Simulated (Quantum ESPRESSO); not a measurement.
## Quantum ESPRESSO run on P2O3 (P1, 20 atoms in the cell): self-consistent single point

Method: PBEsol, GBRV 1.5 ultrasoft (PBESOL) pseudopotentials (plane waves; Quantum ESPRESSO 7.5).

This input was run:

```fortran
&control
  calculation = 'scf'
  prefix = 'P2O3'
  outdir = './out'
  pseudo_dir = './'
  tprnfor = .true.
  tstress = .true.
/
&system
  ibrav = 0
  nat = 20
  ntyp = 2
  ecutwfc = 40
  ecutrho = 200
  occupations = 'smearing'
  smearing = 'fermi-dirac'
  degauss = 0.0036749
/
&electrons
  conv_thr = 1.0d-8
  mixing_beta = 0.5
/
ATOMIC_SPECIES
P     30.9738  p_pbesol_v1.5.uspp.F.UPF
O     15.9990  o_pbesol_v1.2.uspp.F.UPF
ATOMIC_POSITIONS angstrom
P     2.9838778496    7.8865689729    5.8230500507
P     1.3600831325    0.6823874973    0.9615698125
P     1.3000404088    3.5116523068    0.9011060321
P     3.0690368545    4.9270952286    5.9217750549
P     3.5406177053    2.1445179012    2.5311937314
P     1.0613004754    6.4799526246    4.4279303163
P     0.6388231788    2.2101910036    3.4508200780
P     3.8055343378    6.2261801465    3.4130770956
O     1.2292384896    2.0757894464    0.1580704740
O     3.2912048681    6.3269558532    6.7040537681
O     3.9841014481    7.7412275566    4.4646981863
O     0.4448324784    0.8202093518    2.3088885883
O     0.5363927202    3.3040241370    2.2863314454
O     3.8506941301    5.0200543254    4.4715376103
O     1.4484053762    7.6697068492    5.3609900278
O     2.8281601438    0.8764957327    1.4192656965
O     2.8846199893    3.2837739403    1.5529583635
O     1.3735860690    5.1041359260    5.1933661810
O     2.0791911633    6.4100020289    3.1662782230
O     2.2811658586    2.1699791712    3.6727092641
K_POINTS automatic
4 3 4  0 0 0
CELL_PARAMETERS angstrom
   6.6611700000     0.0000000000     0.0000000000
   0.0000000000     8.4870900000     0.0000000000
  -2.2620780000     0.0000000000     6.8189670000
```

Output (repeated stretches shortened):

```
     G-vector sticks info
     --------------------
     sticks:   dense  smooth     PW     G-vecs:    dense   smooth      PW
     Sum        3213    2583    733               124211    88929   13573

     bravais-lattice index     =            0
     lattice parameter (alat)  =      12.5878  a.u.
     unit-cell volume          =    2601.5041 (a.u.)^3
     number of atoms/cell      =           20
     number of atomic types    =            2
     number of electrons       =       112.00
     number of Kohn-Sham states=           67
     kinetic-energy cutoff     =      40.0000  Ry
     charge density cutoff     =     200.0000  Ry
     scf convergence threshold =      1.0E-08
     mixing beta               =       0.5000
     number of iterations used =            8  plain     mixing
     Exchange-correlation= SLA  PW   PSX  PSC
                           (   1   4  10   8   0   0   0)

     crystal axes: (cart. coord. in units of alat)
               a(1) = (   1.000000   0.000000   0.000000 )
               a(2) = (   0.000000   1.274114   0.000000 )
               a(3) = (  -0.339592   0.000000   1.023689 )

     reciprocal axes: (cart. coord. in units 2 pi/alat)
               b(1) = (  1.000000 -0.000000  0.331733 )
               b(2) = (  0.000000  0.784859 -0.000000 )
               b(3) = (  0.000000  0.000000  0.976859 )

     ./p_pbesol_v1.5.uspp.F.UPF
     Pseudo is Ultrasoft + core correction, Zval =  5.0
     Using radial grid of  903 points,  6 beta functions with:
     Q(r) pseudized with  8 coefficients,  rinner =    1.300   1.300   1.300
                                                       1.300   1.300

     ./o_pbesol_v1.2.uspp.F.UPF
     Pseudo is Ultrasoft + core correction, Zval =  6.0
     Using radial grid of  737 points,  5 beta functions with:
     Q(r) pseudized with  8 coefficients,  rinner =    0.900   0.900   0.900
   [... lines left out ...]
        13        O      tau(  13) = (   0.0805253   0.4960126   0.3432327  )
        14        O      tau(  14) = (   0.5780807   0.7536295   0.6712841  )
        15        O      tau(  15) = (   0.2174401   1.1514054   0.8048121  )
        16        O      tau(  16) = (   0.4245741   0.1315828   0.2130655  )
        17        O      tau(  17) = (   0.4330500   0.4929725   0.2331360  )
        18        O      tau(  18) = (   0.2062079   0.7662522   0.7796477  )
        19        O      tau(  19) = (   0.3121360   0.9622937   0.4753336  )
        20        O      tau(  20) = (   0.3424572   0.3257655   0.5513610  )

     number of k points=    26  Fermi-Dirac smearing, width (Ry)=  0.0037
                       cart. coord. in units 2pi/alat
        k(    1) = (   0.0000000   0.0000000   0.0000000), wk =   0.0416667
        k(    2) = (   0.0000000   0.0000000   0.2442148), wk =   0.0833333
        k(    3) = (   0.0000000   0.0000000  -0.4884296), wk =   0.0416667
   [... 23 lines left out ...]

     Dense  grid:   124211 G-vectors     FFT dimensions: (  60,  75,  64)

     Smooth grid:    88929 G-vectors     FFT dimensions: (  54,  72,  60)

     Initial potential from superposition of free atoms

     starting charge     111.9987, renormalised to     112.0000
     Self-consistent Calculation

     iteration #  1     ecut=    40.00 Ry     beta= 0.50
     Davidson diagonalization with overlap
     ethr =  1.00E-02,  avg # of iterations =  3.0

     total energy              =    -509.56860476 Ry
     estimated scf accuracy    <       3.94492053 Ry

     iteration #  2     ecut=    40.00 Ry     beta= 0.50
     Davidson diagonalization with overlap
     ethr =  3.52E-03,  avg # of iterations =  2.0

     total energy              =    -510.81783537 Ry
     estimated scf accuracy    <       0.76073879 Ry

     iteration #  3     ecut=    40.00 Ry     beta= 0.50
     Davidson diagonalization with overlap
     ethr =  6.79E-04,  avg # of iterations =  2.0

     total energy              =    -510.89155645 Ry
     estimated scf accuracy    <       0.06851678 Ry

   [... 8 blocks of this kind left out ...]

     iteration # 12     ecut=    40.00 Ry     beta= 0.50
     Davidson diagonalization with overlap
     ethr =  2.08E-11,  avg # of iterations =  5.5

     total energy              =    -510.90751572 Ry
     estimated scf accuracy    <       0.00000002 Ry

     iteration # 13     ecut=    40.00 Ry     beta= 0.50
     Davidson diagonalization with overlap
     ethr =  1.47E-11,  avg # of iterations =  2.0
     End of self-consistent calculation

          k = 0.0000 0.0000 0.0000 ( 11147 PWs)   bands (ev):

   -21.0723 -21.0267 -20.1578 -19.5036 -19.0546 -18.7695 -18.4247 -18.3254
   -18.0967 -17.8479 -17.4075 -17.2196 -10.5430 -10.2347  -9.9602  -9.9369
    -9.2116  -8.9703  -6.7608  -6.5611  -6.3236  -6.0939  -6.0815  -5.7970
    -5.6107  -5.5007  -4.4216  -4.3878  -4.3243  -4.2343  -3.8341  -3.6286
    -2.9691  -2.6267  -2.5547  -2.4717  -2.2877  -2.1921  -2.0439  -2.0181
    -1.7183  -1.6098  -1.5412  -1.4584  -1.2117  -1.1420  -0.9714  -0.8868
    -0.6388  -0.4512   0.0788   0.1821   0.4414   0.6492   1.6823   1.8841
     4.5375   4.6656   5.0079   5.4466   5.6372   5.9175   6.2176   6.5915
     6.6403   6.8850   6.9044

          k = 0.0000 0.0000 0.2442 ( 11106 PWs)   bands (ev):

   -21.0688 -21.0295 -20.1577 -19.5043 -19.0550 -18.7706 -18.4249 -18.3251
   -18.0968 -17.8472 -17.4076 -17.2193 -10.5397 -10.2352  -9.9591  -9.9357
    -9.2106  -8.9719  -6.7604  -6.5599  -6.3115  -6.1027  -6.0729  -5.7936
    -5.6079  -5.5016  -4.4202  -4.3785  -4.3334  -4.2404  -3.8342  -3.6463
    -3.0022  -2.6123  -2.5819  -2.4707  -2.3366  -2.1996  -2.0533  -1.9345
    -1.7432  -1.5866  -1.5206  -1.4960  -1.1807  -1.1440  -0.9948  -0.8765
    -0.6356  -0.4571   0.0919   0.1944   0.4291   0.6486   1.6904   1.8885
     4.3852   4.7669   5.0139   5.4095   5.6362   5.9270   6.1874   6.5157
     6.7004   6.9042   7.1170

   [... 24 blocks of this kind left out ...]

     the Fermi energy is     3.1034 ev

!    total energy              =    -510.90751572 Ry
     estimated scf accuracy    <          1.0E-09 Ry
     smearing contrib. (-TS)   =      -0.00000000 Ry
     internal energy E=F+TS    =    -510.90751572 Ry

     The total energy is F=E-TS. E is the sum of the following terms:
     one-electron contribution =    -451.12402035 Ry
     hartree contribution      =     270.86906431 Ry
     xc contribution           =    -133.86062603 Ry
     ewald contribution        =    -196.79193366 Ry

     convergence has been achieved in  13 iterations

     Forces acting on atoms (cartesian axes, Ry/au):

   [... lines left out ...]
     atom    8 type  1   force =    -0.03078199    0.09965569   -0.02708720
     atom    9 type  2   force =    -0.05137514    0.06988610   -0.02799357
     atom   10 type  2   force =    -0.02093161    0.02572833   -0.07402909
     atom   11 type  2   force =    -0.06488827   -0.08359504    0.01188738
     atom   12 type  2   force =     0.00576629    0.06323711    0.05974702
     atom   13 type  2   force =    -0.05359352    0.04442998    0.01355667
     atom   14 type  2   force =     0.01413453    0.00404039    0.01313277
     atom   15 type  2   force =     0.05337213    0.05213569    0.04338913
     atom   16 type  2   force =     0.14199480    0.00688704    0.09875064
     atom   17 type  2   force =     0.03444530    0.04715684    0.00158747
     atom   18 type  2   force =     0.09805596   -0.00231565    0.06256113
     atom   19 type  2   force =     0.10567600    0.00287673    0.01059092
     atom   20 type  2   force =     0.02653469   -0.01597997    0.01119239

     Total force =     0.518462     Total SCF correction =     0.000052

          total   stress  (Ry/bohr**3)                   (kbar)     P=        5.58
  -0.00005602   0.00006636  -0.00002402           -8.24        9.76       -3.53
   0.00006636   0.00014706  -0.00014826            9.76       21.63      -21.81
  -0.00002402  -0.00014826   0.00002267           -3.53      -21.81        3.33

   JOB DONE.
```

The run converged in 13 iterations.

The starting cell comes from a database of computed structures (which also holds hypothetical and non-ambient phases and stackings), without a prior relaxation at this level. Its atoms were displaced at random from the sites of space group no. 11. Forces in this geometry exceed 1 eV/Å.

Cost on one core of a shared machine: roughly 9 min.
